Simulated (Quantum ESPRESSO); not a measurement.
# KSrBr3 (cubic perovskite type): gap and tunnelling decay against the lattice constant, part 2 of 4

How does squeezing or stretching KSrBr3 (cubic perovskite type) change its quality as a tunnel barrier?

Quantum ESPRESSO 7.5; plane-wave DFT, PBE, GBRV ultrasoft pseudopotentials.

So far: Set-up; SCF with pw.x, a = 5.603 Å.

The structure was built from a prototype and need not be the compound's stable phase.

## (3) Complex band structure, a = 5.603 Å

Level of this step: complex band structure by pwcond; plane-wave DFT, PBE, GBRV ultrasoft pseudopotentials (Quantum ESPRESSO).

ikind = 0 solves one period of the crystal for all kz, real and complex, at each energy and k across. ewind and epsproj trim the two-dimensional plane-wave basis; nz1 sets the subslabs.

a0.cbs.in reads:

```
&inputcond
  outdir = './out'
  prefixl = 'a0.scf'
  band_file = 'a0.cbs'
  ikind = 0
  ewind = 4.0
  epsproj = 1e-05
  nz1 = 7
  energy0 = 5.98
  denergy = -0.23
/
3
  0.00000000 0.00000000 1.00000000
  0.50000000 0.00000000 1.00000000
  0.50000000 0.50000000 1.00000000
31
```

The run is started by

```bash
$ OMP_NUM_THREADS=1 mpirun -n 4 pwcond.x -in a0.cbs.in > a0.cbs.out
```

The log of the run:

```text
[banner, memory and clock lines left out]
Program PWCOND v.7.5 starts

          URL

     ./out/a0.scf.save/

     IMPORTANT: XC functional enforced from input :
     Exchange-correlation= PBE
                           (   1   4   3   4   0   0   0)
     Any further DFT definition will be discarded
     Please, verify this is what you really want

     negative rho (up, down):  6.548E-02 0.000E+00
     Reading collected, re-writing distributed wavefunctions

===== INPUT FILE containing the left lead =====

     GEOMETRY:

     lattice parameter (alat)  =      10.5881  a.u.
     the volume                =    1187.0212 (a.u.)^3
     the cross section         =     112.1086 (a.u.)^2
     l of the unit cell        =       1.0000 (alat)
     number of atoms/cell      =            5
     number of atomic types    =            3

     crystal axes: (cart. coord. in units of alat)
               a(1) = (  1.0000  0.0000  0.0000 )
               a(2) = (  0.0000  1.0000  0.0000 )
               a(3) = (  0.0000  0.0000  1.0000 )

   Cartesian axes

     site n.     atom                  positions (alat units)
          1        K      tau(  1)=(  0.0000  0.0000  1.0000  )
          2        Br     tau(  2)=(  0.5000  0.5000  1.0000  )
          3        Sr     tau(  3)=(  0.5000  0.5000  0.5000  )
          4        Br     tau(  4)=(  0.5000  0.0000  0.5000  )
          5        Br     tau(  5)=(  0.0000  0.5000  0.5000  )

     nr1s                      =           45
     nr2s                      =           45
     nr3s                      =           45
     nr1sx                     =           45
     nr2sx                     =           45
     nr3sx                     =           45
     nr1                       =           48
     nr2                       =           48
     nr3                       =           48
     nr1x                      =           48
     nr2x                      =           48
     nr3x                      =           48

 _______________________________
  Radii of nonlocal spheres:

     type       ibeta     ang. mom.          radius (alat units)
       K          1         0                    0.1913
       K          2         0                    0.1913
       K          3         1                    0.1913
       K          4         1                    0.1913
       K          5         2                    0.1913
       K          6         2                    0.1913
       Br         1         0                    0.1900
       Br         2         0                    0.1900
       Br         3         1                    0.1900
       Br         4         1                    0.1900
       Br         5         2                    0.1900
       Br         6         2                    0.1900
       Sr         1         0                    0.1608
       Sr         2         0                    0.1608
       Sr         3         1                    0.1608
       Sr         4         1                    0.1608
       Sr         5         2                    0.1608
       Sr         6         2                    0.1608
----- General information -----

----- Complex band structure calculation -----

     nrx                       =           45
     nry                       =           45
     nz1                       =            7

     energy0               =         6.0E+00
     denergy               =        -2.3E-01
     nenergy               =         31
     ecut2d                =         4.0E+01
     ewind                 =         4.0E+00
     epsproj               =         1.0E-05

     number of k_|| points=    3
                       cryst. coord.
        k(    1) = (   0.0000000   0.0000000), wk =   0.3333333
        k(    2) = (   0.5000000   0.0000000), wk =   0.3333333
        k(    3) = (   0.5000000   0.5000000), wk =   0.3333333
----- Information about left lead -----

     nocros                   =           36
     noins                    =           54
     norb                     =          126
     norbf                    =          126
     nrz                      =           45

      iorb      type   ibeta   ang. mom.   m       position (alat)
        1        1       1        0        1   taunew(   1)=(  0.0000  0.0000  0.0000)
        2        1       2        0        1   taunew(   2)=(  0.0000  0.0000  0.0000)
        3        1       3        1        1   taunew(   3)=(  0.0000  0.0000  0.0000)
        4        1       3        1        2   taunew(   4)=(  0.0000  0.0000  0.0000)
        5        1       3        1        3   taunew(   5)=(  0.0000  0.0000  0.0000)
        6        1       4        1        1   taunew(   6)=(  0.0000  0.0000  0.0000)
        7        1       4        1        2   taunew(   7)=(  0.0000  0.0000  0.0000)
        8        1       4        1        3   taunew(   8)=(  0.0000  0.0000  0.0000)
        9        1       5        2        1   taunew(   9)=(  0.0000  0.0000  0.0000)
       10        1       5        2        2   taunew(  10)=(  0.0000  0.0000  0.0000)
       11        1       5        2        3   taunew(  11)=(  0.0000  0.0000  0.0000)
       12        1       5        2        4   taunew(  12)=(  0.0000  0.0000  0.0000)
       13        1       5        2        5   taunew(  13)=(  0.0000  0.0000  0.0000)
       14        1       6        2        1   taunew(  14)=(  0.0000  0.0000  0.0000)
       15        1       6        2        2   taunew(  15)=(  0.0000  0.0000  0.0000)
       16        1       6        2        3   taunew(  16)=(  0.0000  0.0000  0.0000)
       17        1       6        2        4   taunew(  17)=(  0.0000  0.0000  0.0000)
       18        1       6        2        5   taunew(  18)=(  0.0000  0.0000  0.0000)
       19        2       1        0        1   taunew(  19)=(  0.5000  0.5000  0.0000)
       20        2       2        0        1   taunew(  20)=(  0.5000  0.5000  0.0000)
       21        2       3        1        1   taunew(  21)=(  0.5000  0.5000  0.0000)
       22        2       3        1        2   taunew(  22)=(  0.5000  0.5000  0.0000)
       23        2       3        1        3   taunew(  23)=(  0.5000  0.5000  0.0000)
       24        2       4        1        1   taunew(  24)=(  0.5000  0.5000  0.0000)
       25        2       4        1        2   taunew(  25)=(  0.5000  0.5000  0.0000)
       26        2       4        1        3   taunew(  26)=(  0.5000  0.5000  0.0000)
       27        2       5        2        1   taunew(  27)=(  0.5000  0.5000  0.0000)
       28        2       5        2        2   taunew(  28)=(  0.5000  0.5000  0.0000)
       29        2       5        2        3   taunew(  29)=(  0.5000  0.5000  0.0000)
[...]
60        2       4        1        1   taunew(  60)=(  0.5000  0.0000  0.5000)
       61        2       4        1        2   taunew(  61)=(  0.5000  0.0000  0.5000)
       62        2       4        1        3   taunew(  62)=(  0.5000  0.0000  0.5000)
       63        2       5        2        1   taunew(  63)=(  0.5000  0.0000  0.5000)
       64        2       5        2        2   taunew(  64)=(  0.5000  0.0000  0.5000)
       65        2       5        2        3   taunew(  65)=(  0.5000  0.0000  0.5000)
       66        2       5        2        4   taunew(  66)=(  0.5000  0.0000  0.5000)
       67        2       5        2        5   taunew(  67)=(  0.5000  0.0000  0.5000)
       68        2       6        2        1   taunew(  68)=(  0.5000  0.0000  0.5000)
       69        2       6        2        2   taunew(  69)=(  0.5000  0.0000  0.5000)
       70        2       6        2        3   taunew(  70)=(  0.5000  0.0000  0.5000)
       71        2       6        2        4   taunew(  71)=(  0.5000  0.0000  0.5000)
       72        2       6        2        5   taunew(  72)=(  0.5000  0.0000  0.5000)
       73        2       1        0        1   taunew(  73)=(  0.0000  0.5000  0.5000)
       74        2       2        0        1   taunew(  74)=(  0.0000  0.5000  0.5000)
       75        2       3        1        1   taunew(  75)=(  0.0000  0.5000  0.5000)
       76        2       3        1        2   taunew(  76)=(  0.0000  0.5000  0.5000)
       77        2       3        1        3   taunew(  77)=(  0.0000  0.5000  0.5000)
       78        2       4        1        1   taunew(  78)=(  0.0000  0.5000  0.5000)
       79        2       4        1        2   taunew(  79)=(  0.0000  0.5000  0.5000)
       80        2       4        1        3   taunew(  80)=(  0.0000  0.5000  0.5000)
       81        2       5        2        1   taunew(  81)=(  0.0000  0.5000  0.5000)
       82        2       5        2        2   taunew(  82)=(  0.0000  0.5000  0.5000)
       83        2       5        2        3   taunew(  83)=(  0.0000  0.5000  0.5000)
       84        2       5        2        4   taunew(  84)=(  0.0000  0.5000  0.5000)
       85        2       5        2        5   taunew(  85)=(  0.0000  0.5000  0.5000)
       86        2       6        2        1   taunew(  86)=(  0.0000  0.5000  0.5000)
       87        2       6        2        2   taunew(  87)=(  0.0000  0.5000  0.5000)
       88        2       6        2        3   taunew(  88)=(  0.0000  0.5000  0.5000)
       89        2       6        2        4   taunew(  89)=(  0.0000  0.5000  0.5000)
       90        2       6        2        5   taunew(  90)=(  0.0000  0.5000  0.5000)
       91        1       1        0        1   taunew(  91)=(  0.0000  0.0000  1.0000)
       92        1       2        0        1   taunew(  92)=(  0.0000  0.0000  1.0000)
       93        1       3        1        1   taunew(  93)=(  0.0000  0.0000  1.0000)
       94        1       3        1        2   taunew(  94)=(  0.0000  0.0000  1.0000)
       95        1       3        1        3   taunew(  95)=(  0.0000  0.0000  1.0000)
       96        1       4        1        1   taunew(  96)=(  0.0000  0.0000  1.0000)
       97        1       4        1        2   taunew(  97)=(  0.0000  0.0000  1.0000)
       98        1       4        1        3   taunew(  98)=(  0.0000  0.0000  1.0000)
       99        1       5        2        1   taunew(  99)=(  0.0000  0.0000  1.0000)
      100        1       5        2        2   taunew( 100)=(  0.0000  0.0000  1.0000)
      101        1       5        2        3   taunew( 101)=(  0.0000  0.0000  1.0000)
      102        1       5        2        4   taunew( 102)=(  0.0000  0.0000  1.0000)
      103        1       5        2        5   taunew( 103)=(  0.0000  0.0000  1.0000)
      104        1       6        2        1   taunew( 104)=(  0.0000  0.0000  1.0000)
      105        1       6        2        2   taunew( 105)=(  0.0000  0.0000  1.0000)
      106        1       6        2        3   taunew( 106)=(  0.0000  0.0000  1.0000)
      107        1       6        2        4   taunew( 107)=(  0.0000  0.0000  1.0000)
      108        1       6        2        5   taunew( 108)=(  0.0000  0.0000  1.0000)
      109        2       1        0        1   taunew( 109)=(  0.5000  0.5000  1.0000)
      110        2       2        0        1   taunew( 110)=(  0.5000  0.5000  1.0000)
      111        2       3        1        1   taunew( 111)=(  0.5000  0.5000  1.0000)
      112        2       3        1        2   taunew( 112)=(  0.5000  0.5000  1.0000)
      113        2       3        1        3   taunew( 113)=(  0.5000  0.5000  1.0000)
      114        2       4        1        1   taunew( 114)=(  0.5000  0.5000  1.0000)
      115        2       4        1        2   taunew( 115)=(  0.5000  0.5000  1.0000)
      116        2       4        1        3   taunew( 116)=(  0.5000  0.5000  1.0000)
      117        2       5        2        1   taunew( 117)=(  0.5000  0.5000  1.0000)
      118        2       5        2        2   taunew( 118)=(  0.5000  0.5000  1.0000)
      119        2       5        2        3   taunew( 119)=(  0.5000  0.5000  1.0000)
      120        2       5        2        4   taunew( 120)=(  0.5000  0.5000  1.0000)
      121        2       5        2        5   taunew( 121)=(  0.5000  0.5000  1.0000)
      122        2       6        2        1   taunew( 122)=(  0.5000  0.5000  1.0000)
      123        2       6        2        2   taunew( 123)=(  0.5000  0.5000  1.0000)
      124        2       6        2        3   taunew( 124)=(  0.5000  0.5000  1.0000)
      125        2       6        2        4   taunew( 125)=(  0.5000  0.5000  1.0000)
      126        2       6        2        5   taunew( 126)=(  0.5000  0.5000  1.0000)
 ngper, shell number =          357          49
 ngper, n2d =          357         241
---  E-Ef =    5.9800000  k =    0.0000000   0.0000000
---  ie =          1  ik =          1
 Nchannels of the left tip =            3
 Right moving states:
   k1(2pi/a)   k2(2pi/a)   E-Ef (eV)
   0.2880068   0.0000000   5.9800000
   0.2880068   0.0000000   5.9800000
  -0.4807739  -0.0000000   5.9800000
 Left moving states:
   k1(2pi/a)   k2(2pi/a)   E-Ef (eV)
  -0.2880068   0.0000000   5.9800000
  -0.2880068   0.0000000   5.9800000
   0.4807739  -0.0000000   5.9800000

---  E-Ef =    5.7500000  k =    0.0000000   0.0000000
---  ie =          2  ik =          1
 Nchannels of the left tip =            3
 Right moving states:
   k1(2pi/a)   k2(2pi/a)   E-Ef (eV)
   0.2406896   0.0000000   5.7500000
   0.2406896   0.0000000   5.7500000
   0.4714469  -0.0000000   5.7500000
 Left moving states:
   k1(2pi/a)   k2(2pi/a)   E-Ef (eV)
  -0.2406896   0.0000000   5.7500000
  -0.2406896   0.0000000   5.7500000
  -0.4714469  -0.0000000   5.7500000
[... further energies and points left out ...]
---  E-Ef =   -0.6900000  k =    0.5000000   0.5000000
---  ie =         30  ik =          3
 Nchannels of the left tip =            2
 Right moving states:
   k1(2pi/a)   k2(2pi/a)   E-Ef (eV)
   0.1066457  -0.0000000  -0.6900000
   0.1066457  -0.0000000  -0.6900000
 Left moving states:
   k1(2pi/a)   k2(2pi/a)   E-Ef (eV)
  -0.1066457  -0.0000000  -0.6900000
  -0.1066457  -0.0000000  -0.6900000

---  E-Ef =   -0.9200000  k =    0.5000000   0.5000000
---  ie =         31  ik =          3
 Nchannels of the left tip =            3
 Right moving states:
   k1(2pi/a)   k2(2pi/a)   E-Ef (eV)
   0.0286147  -0.0000000  -0.9200000
   0.0286147  -0.0000000  -0.9200000
  -0.1262308   0.0000000  -0.9200000
 Left moving states:
   k1(2pi/a)   k2(2pi/a)   E-Ef (eV)
  -0.0286147  -0.0000000  -0.9200000
  -0.0286147  -0.0000000  -0.9200000
   0.1262308   0.0000000  -0.9200000

Note: The following floating-point exceptions are signalling: IEEE_UNDERFLOW_FLAG IEEE_DENORMAL
Note: The following floating-point exceptions are signalling: IEEE_UNDERFLOW_FLAG IEEE_DENORMAL
Note: The following floating-point exceptions are signalling: IEEE_UNDERFLOW_FLAG IEEE_DENORMAL
Note: The following floating-point exceptions are signalling: IEEE_UNDERFLOW_FLAG IEEE_DENORMAL
```

Run time: 4.2 min. Hardware: 4 MPI ranks of AMD EPYC 9R45, shared host; peak memory 0.53 GiB; 17 min of CPU time.

Read from the output:

```
peak of the smallest κ at the zone centre : 0.282 Å⁻¹
energy of the peak at the zone centre     : 2.07 eV
peak of the smallest κ at (1/2, 0)        : 0.324 Å⁻¹
peak of the smallest κ at (1/2, 1/2)      : 0.348 Å⁻¹
```

K across = (0, 0) in the cell's reciprocal vectors; values within 0.0025 1/Å of each other count once, columns are sorted by size at each energy, a dash where no further value was kept. Table of Im kz of the slowest decaying states by energy, zero at the highest filled level of the SCF mesh:

```csv
energy (eV),decay 1 (Å⁻¹),decay 2 (Å⁻¹),decay 3 (Å⁻¹)
-0.92,0.29,0.382,1.07
-0.69,0.425,0.974,1.06
-0.46,0.306,0.342,0.454
-0.23,0.41,0.473,0.741
0.00,0.118,0.269,0.465
0.23,0.168,0.342,0.494
0.46,0.2,0.383,0.498
0.69,0.224,0.409,0.499
0.92,0.242,0.426,0.497
1.15,0.256,0.437,0.493
1.38,0.266,0.443,0.487
1.61,0.274,0.446,0.478
1.84,0.279,0.446,0.468
2.07,0.282,0.443,0.455
2.30,0.282,0.437,0.441
2.53,0.28,0.426,0.429
2.76,0.273,0.41,0.419
2.99,0.262,0.393,0.406
3.22,0.243,0.378,0.391
3.45,0.213,0.364,0.373
3.68,0.166,0.352,0.49
3.91,0.079,0.329,0.341
4.14,0.301,0.332,0.456
4.37,0.268,0.323,0.436
4.60,0.227,0.315,0.413
4.83,0.173,0.305,0.388
5.06,0.083,0.199,0.296
5.29,0.285,0.326,0.442
5.52,0.226,0.273,0.286
5.75,0.238,0.258,0.308
5.98,0.171,0.224,0.268
```

K across = (1/2, 0) in the cell's reciprocal vectors; values within 0.0025 1/Å of each other count once, columns are sorted by size at each energy, a dash where no further value was kept. Im kz of the slowest decaying states against energy, zero at the highest filled level of the SCF mesh:

```csv
energy (eV),decay 1 (Å⁻¹),decay 2 (Å⁻¹),decay 3 (Å⁻¹)
-0.92,0.076,0.139,0.305
-0.69,0.453,0.533,0.811
-0.46,0.511,0.62,0.893
-0.23,0.088,0.152,0.549
0.00,0.063,0.165,0.282
0.23,0.206,0.258,0.347
0.46,0.235,0.362,0.388
0.69,0.256,0.416,0.454
0.92,0.273,0.435,0.598
1.15,0.286,0.447,0.606
1.38,0.297,0.455,0.61
1.61,0.305,0.459,0.611
1.84,0.312,0.46,0.61
2.07,0.317,0.458,0.604
2.30,0.32,0.453,0.597
2.53,0.323,0.447,0.587
2.76,0.324,0.438,0.577
2.99,0.324,0.426,0.565
3.22,0.323,0.413,0.552
3.45,0.32,0.397,0.537
3.68,0.317,0.379,0.52
3.91,0.312,0.358,0.502
4.14,0.306,0.334,0.482
4.37,0.299,0.306,0.46
4.60,0.273,0.289,0.437
4.83,0.232,0.277,0.411
5.06,0.178,0.26,0.384
5.29,0.091,0.236,0.355
5.52,0.198,0.328,0.549
5.75,0.131,0.266,0.304
5.98,0.282,0.332,0.48
```

K across = (1/2, 1/2) in the cell's reciprocal vectors; values within 0.0025 1/Å of each other count once, columns are sorted by size at each energy, a dash where no further value was kept. Im kz of the slowest decaying states against energy, zero at the highest filled level of the SCF mesh:

```csv
energy (eV),decay 1 (Å⁻¹),decay 2 (Å⁻¹),decay 3 (Å⁻¹)
-0.92,0.612,0.897,0.991
-0.69,0.072,0.632,0.91
-0.46,0.159,0.646,0.909
-0.23,0.205,0.655,0.766
0.00,0.016,0.046,0.237
0.23,0.233,0.261,0.662
0.46,0.28,0.325,0.661
0.69,0.295,0.395,0.658
0.92,0.308,0.456,0.654
1.15,0.318,0.514,0.647
1.38,0.326,0.582,0.638
1.61,0.333,0.628,0.667
1.84,0.338,0.616,0.666
2.07,0.342,0.602,0.663
2.30,0.345,0.587,0.659
2.76,0.348,0.551,0.646
2.99,0.348,0.53,0.638
3.22,0.347,0.507,0.628
3.45,0.345,0.482,0.617
3.68,0.342,0.453,0.605
3.91,0.339,0.421,0.591
4.14,0.335,0.385,0.576
4.37,0.329,0.344,0.56
4.60,0.294,0.323,0.542
4.83,0.231,0.316,0.522
5.06,0.137,0.308,0.501
5.29,0.299,0.477,0.511
5.52,0.289,0.45,0.47
5.75,0.278,0.419,0.423
5.98,0.265,0.368,0.383
```

## (4) Ground state, a = 5.782 Å

a1.scf.in reads:

```
&control
  prefix = 'a1.scf'
  outdir = './out'
  pseudo_dir = './pseudo'
  calculation = 'scf'
  tprnfor = .true.
/
&system
  ibrav = 0
  nat = 5
  ntyp = 3
  ecutwfc = 40
  ecutrho = 200
  occupations = 'fixed'
  nbnd = 24
/
&electrons
  conv_thr = 1e-09
  mixing_beta = 0.6
  electron_maxstep = 120
/
ATOMIC_SPECIES
  K   39.0983  k_pbe_v1.4.uspp.F.UPF
  Br  79.9040  br_pbe_v1.4.uspp.F.UPF
  Sr  87.6200  sr_pbe_v1.uspp.F.UPF
CELL_PARAMETERS angstrom
  5.78200000000000 0.00000000000000 0.00000000000000
  0.00000000000000 5.78200000000000 0.00000000000000
  0.00000000000000 0.00000000000000 5.78200000000000
ATOMIC_POSITIONS crystal
  K   0.000000000000 0.000000000000 0.000000000000
  Br  0.500000000000 0.500000000000 0.000000000000
  Sr  0.500000000000 0.500000000000 0.500000000000
  Br  0.500000000000 0.000000000000 0.500000000000
  Br  0.000000000000 0.500000000000 0.500000000000
K_POINTS automatic
  6 6 6 0 0 0
```

The run is started by

```bash
$ OMP_NUM_THREADS=1 mpirun -n 4 pw.x -nk 4 -in a1.scf.in > a1.scf.out
```

The log of the run:

```text
[banner, memory and clock lines left out]
Program PWSCF v.7.5 starts
[...]
Message from routine setup:
[...]
number of electrons       =        40.00
     number of Kohn-Sham states=           24
     kinetic-energy cutoff     =      40.0000  Ry
     charge density cutoff     =     200.0000  Ry
[...]
number of k points=    20
[...]
Dense  grid:    62213 G-vectors     FFT dimensions: (  50,  50,  50)
[...]
negative rho (up, down):  6.388E-02 0.000E+00
     Starting wfcs are   33 randomized atomic wfcs
[...]
negative rho (up, down):  6.375E-02 0.000E+00
[...]
estimated scf accuracy    <       0.14059120 Ry
[...]
negative rho (up, down):  6.460E-02 0.000E+00
[...]
estimated scf accuracy    <       0.01134491 Ry
[...]
negative rho (up, down):  6.520E-02 0.000E+00
[...]
estimated scf accuracy    <       0.00115042 Ry
[...]
negative rho (up, down):  6.518E-02 0.000E+00
[...]
estimated scf accuracy    <       0.00005759 Ry
[...]
negative rho (up, down):  6.514E-02 0.000E+00
[...]
estimated scf accuracy    <       0.00000248 Ry
[...]
negative rho (up, down):  6.512E-02 0.000E+00
[...]
estimated scf accuracy    <       0.00000008 Ry
[...]
negative rho (up, down):  6.512E-02 0.000E+00
[...]
estimated scf accuracy    <       0.00000004 Ry
[...]
negative rho (up, down):  6.512E-02 0.000E+00
[...]
estimated scf accuracy    <          4.1E-09 Ry
[...]
negative rho (up, down):  6.512E-02 0.000E+00
[...]
highest occupied, lowest unoccupied level (ev):     1.5255    5.3808
!    total energy              =    -268.36865339 Ry
     estimated scf accuracy    <          5.9E-10 Ry
[...]
one-electron contribution =     -72.47188036 Ry
     hartree contribution      =      47.99689358 Ry
     xc contribution           =    -105.99567877 Ry
     ewald contribution        =    -137.89798785 Ry
     convergence has been achieved in   9 iterations
     negative rho (up, down):  6.512E-02 0.000E+00
[...]
Total force =     0.000000     Total SCF correction =     0.000000
[...]
```

Run time: 10 s. Hardware: 4 MPI ranks; peak memory 0.55 GiB.

Numbers from this step:

```
free energy                          : -3651.3415 eV
valence top, on the run's zero       : 1.526 eV
conduction bottom, on the run's zero : 5.381 eV
gap by band count                    : 3.855 eV
```

(Part 2 of 4 ends here.)

[Logs are printed without paths, hosts, clocks, repeated set-up lines and the standing remarks that a program may print on its own settings, such as how far it seeks lower states.]

[Hosts, paths, dates, database ids (printed as entryN), source tags and the programs' standing remarks are cut or masked in the printed files.]

[Maps of the electrostatic potential energy from the unnamed code leave out the sawtooth potential of an applied field or a dipole correction, so their vacuum need not be flat; planar profiles and work functions include it.]
